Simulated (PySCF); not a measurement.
Gas-phase reaction: AlCH₃ + 2 CH₂ + CH₃Cl → AlCl + C₄H₁₀ (n-butane)

Computed with PySCF and rigid-rotor harmonic-oscillator thermochemistry at 1 bar. S°(298 K) at PBE0/def2-TZVP differs from the NASA 1993 table for C₄H₁₀ (n-butane) (-9 J/mol/K); whether the harmonic model or the table's entry is off was not settled. † marks an energy on the PBE0/def2-TZVP geometry and frequencies; other levels use their own. MP2 and CCSD(T) freeze the core. 6-31G* has spherical d functions here. Open shells (unrestricted): CH₂ (multiplicity 3); the rest are closed-shell singlets. AlCH₃: computed as isolated molecules; such fragments, hydroxides, amides, oligomers or adducts are transient or little studied in the gas. MP2 isn't extrapolated to the basis-set limit; its ΔH°(298 K) is -1064.6 kJ in def2-SVP and -1067.5 kJ in def2-TZVPP. CCSD(T) isn't extrapolated to the basis-set limit. The harmonic model lacks anharmonicity and excited electronic states, which grow with temperature; levels with a mode under 35 cm⁻¹ are left out. Internal rotation in C₄H₁₀ (n-butane) is treated as a harmonic vibration of one conformer, which makes the entropy rough.

```json
[
 {"level": "CCSD(T)/def2-SVP†", "ΔE electronic, kJ": "-1098", "ΔH°(298 K), kJ": "-1042", "ΔS°(298 K), J/K": "-336", "ΔG°(1600 K), kJ": "-493"},
 {"level": "HF/6-31G*", "ΔE electronic, kJ": "-855", "ΔH°(298 K), kJ": "-795", "ΔS°(298 K), J/K": "-338", "ΔG°(1600 K), kJ": "-240"},
 {"level": "HF/def2-TZVP†", "ΔE electronic, kJ": "-832", "ΔH°(298 K), kJ": "-776", "ΔS°(298 K), J/K": "-336", "ΔG°(1600 K), kJ": "-227"},
 {"level": "MP2/def2-SVP†", "ΔE electronic, kJ": "-1121", "ΔH°(298 K), kJ": "-1065", "ΔS°(298 K), J/K": "-336", "ΔG°(1600 K), kJ": "-516"},
 {"level": "MP2/def2-TZVPP†", "ΔE electronic, kJ": "-1124", "ΔH°(298 K), kJ": "-1068", "ΔS°(298 K), J/K": "-336", "ΔG°(1600 K), kJ": "-518"},
 {"level": "PBE0/def2-SVP†", "ΔE electronic, kJ": "-1128", "ΔH°(298 K), kJ": "-1072", "ΔS°(298 K), J/K": "-336", "ΔG°(1600 K), kJ": "-523"},
 {"level": "PBE0/def2-TZVP", "ΔE electronic, kJ": "-1098", "ΔH°(298 K), kJ": "-1042", "ΔS°(298 K), J/K": "-336", "ΔG°(1600 K), kJ": "-493"},
 {"level": "r2SCAN/def2-TZVP†", "ΔE electronic, kJ": "-1066", "ΔH°(298 K), kJ": "-1010", "ΔS°(298 K), J/K": "-336", "ΔG°(1600 K), kJ": "-461"},
 {"level": "ωB97M-V/def2-TZVP†", "ΔE electronic, kJ": "-1124", "ΔH°(298 K), kJ": "-1067", "ΔS°(298 K), J/K": "-336", "ΔG°(1600 K), kJ": "-518"}
]
```
ΔH° is lowest at PBE0/def2-SVP† and highest at HF/def2-TZVP†. No reference value is set beside these.
